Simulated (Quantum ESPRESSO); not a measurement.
An isovalent swap in BaTiO$_{3}$: field gradients

Host, cell and atoms relaxed with PBE and no dispersion term (field gradients by PBE PAW (JTH datasets; density from pw.x of a modified build of Quantum ESPRESSO, gradients reconstructed from it by a script), 22.5 Ha, k-mesh 6×6×6 through Γ):

```json
[
 {"site": "Ba (atom 1)", "site symmetry": "m-3m", "Vzz (10²¹ V/m²)": "0", "η_Q": "–", "∣C_Q∣ (MHz)": "0 (¹³⁷Ba)"},
 {"site": "Ti (atom 2)", "site symmetry": "m-3m", "Vzz (10²¹ V/m²)": "0", "η_Q": "–", "∣C_Q∣ (MHz)": "0 (⁴⁷Ti)"},
 {"site": "O (atoms 3, 4, 5)", "site symmetry": "4/mmm", "Vzz (10²¹ V/m²)": "2.67", "η_Q": "0.00", "∣C_Q∣ (MHz)": "1.65 (¹⁷O)"}
]
```

Its cell: a = 4.0302 Å, b = 4.0302 Å, c = 4.0302 Å, α = 90.00°, β = 90.00°, γ = 90.00°.

Changed cell (atom 3 is the new one; 22.5 Ha, k-mesh 6×6×6 through Γ):

```yaml
crystal:
  lattice:
    - [4.80960, 0.00000, 0.00000]
    - [0.00000, 4.13058, 0.00000]
    - [0.00000, 0.00000, 4.13058]
  atoms:
    - { symbol: Ba, position: [0.50000, 0.50000, 0.50000] }
    - { symbol: Ti, position: [0.00000, 0.00000, 0.00000] }
    - { symbol: S, position: [0.50000, 0.00000, 0.00000] }
    - { symbol: O, position: [0.00000, 0.50000, 0.00000] }
    - { symbol: O, position: [0.00000, 0.00000, 0.50000] }
```
The cell was made here from a computed Materials Project entry: one of 3 O replaced by S, cell and atoms relaxed (PBE without dispersion, pw.x of Quantum ESPRESSO, symmetry kept). The parent is BaTiO3 in Pm-3m. The swapped cell is a model, not a known phase. Stability against distortions was not tested. The run has no spin polarisation.

Quadrupole moments taken as inputs (sizes, barn, from the tables of PySCF and pymatgen): ¹³⁷Ba 0.245, ⁴⁷Ti 0.302, ¹⁷O 0.0256, ³³S 0.0678.

Convention: |Vzz| is the largest principal value, η_Q = (Vxx − Vyy)/Vzz, |C_Q| = |eQVzz/h|. Cores are frozen. Against all-electron runs on small test molecules, this scheme's |Vzz| missed by −3 % on S, −2 to +6 % on O. Ba, Ti had no test against all-electron runs. Spin–orbit coupling is left out, a limit on Ba.

Q: What do the sites of the changed cell show?

A: 
| site | distance to atom 3 (Å) | Vzz (10²¹ V/m²) | η_Q | ∣C_Q∣ (MHz) |
|---|---|---|---|---|
| Ba (atom 1) | 2.92 | 10.56 | 0.00 | 62.6 |
| Ti (atom 2) | 2.40 | 4.24 | 0.00 | 31.0 |
| S (atom 3) | – | 6.35 | 0.00 | 10.4 |
| O (atoms 4, 5) | 3.17 | -3.88 | 0.22 | 2.40 |
The swap repeats in every cell, so this is an ordered compound and not a dilute impurity.
